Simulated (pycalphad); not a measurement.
Computed with pycalphad from the COST 507 light-alloy database (1999), at 1 atm. The data set is of 1999 and partly superseded. Amounts are mole fractions of atoms.

Problem. Give the equilibrium state of Sn-6.679Zn (wt.%) at 320 K.

Solution. 
```
T = 320.00 K, P = 101325 Pa, N = 1 mol of atoms
G = -16051 J/mol, H = 604 J/mol, S = 52.05 J/(mol K)  (SER reference)
chemical potentials (J/mol): Sn -16404, Zn -13342
phase             fraction      x(Sn)      x(Zn)
BCT_A5              0.8866     0.9982     0.0018
HCP_ZN              0.1134    5.2e-06     1.0000
```

HCP_ZN is hcp (Zn); BCT_A5 is bct (Sn).
